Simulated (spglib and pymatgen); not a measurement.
NaMnCrF6: trigonal, a = 9.1624 Å, b = 9.1624 Å, c = 5.0907 Å, α = 90.00°, β = 90.00°, γ = 120.00°.

Compute d for (331) and (-1 -1 2) and their interplanar angle.

d(331) = 1.463 Å, d(-1 -1 2) = 2.225 Å, angle between normals 102.4°; both lie in the zone [1 -1 0].

Give the spacings of the planes (2 3 -1) and (-2 -1 3) and the angle between them.

d(2 3 -1) = 1.714 Å, d(-2 -1 3) = 1.477 Å, angle between normals 137.3°; both lie in the zone [2 -1 1].

Compute d for (1 3 -2) and (0 -1 1) and their interplanar angle.

d(1 3 -2) = 1.665 Å, d(0 -1 1) = 4.285 Å, angle between normals 161.3°; both lie in the zone [1 -1 -1].

The structure is the DFT-relaxed one (GGA, GGA+U or r2SCAN) of Materials Project entry mp-18641. By spglib and pymatgen, symprec 0.01 Å.
